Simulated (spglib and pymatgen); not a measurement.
Ce6Mg23As in Fm-3m

```cif
data_As4Ce24Mg92
_chemical_formula_sum 'Ce24 Mg92 As4'
_space_group_name_H-M_alt 'Fm-3m'
_space_group_IT_number 225
_space_group_name_Hall '-F 4 2 3'
_cell_length_a 14.54005
_cell_length_b 14.54005
_cell_length_c 14.54005
_cell_angle_alpha 90.000
_cell_angle_beta 90.000
_cell_angle_gamma 90.000
loop_
_atom_site_label
_atom_site_type_symbol
_atom_site_symmetry_multiplicity
_atom_site_Wyckoff_symbol
_atom_site_fract_x
_atom_site_fract_y
_atom_site_fract_z
_atom_site_occupancy
Ce1 Ce 24 e 0.00000 0.00000 0.20479 1
Mg1 Mg 32 f 0.17173 0.17173 0.17173 1
Mg2 Mg 32 f 0.37754 0.37754 0.37754 1
Mg3 Mg 24 d 0.00000 0.25000 0.25000 1
Mg4 Mg 4 b 0.50000 0.50000 0.50000 1
As1 As 4 a 0.00000 0.00000 0.00000 1
```

Task: How many optical modes are there at Γ, of which symmetry, and which show in IR and Raman spectra?

Result: Point group m-3m, 30 atoms in the primitive cell, 90 modes. Γ = 3A1g + 3Eg + 3T1g + 5T2g + 3A2u + 3Eu + 11T1u + 5T2u. Acoustic: T1u. IR active: 10T1u. Raman active: 3A1g + 3Eg + 5T2g. Silent: 3T1g + 3A2u + 3Eu + 5T2u. (Labels as in phonopy's character tables, standard setting.)

The structure is the DFT-relaxed one (GGA, GGA+U or r2SCAN) of Materials Project entry mp-1192664. Worked out with spglib and pymatgen to 0.01 Å.
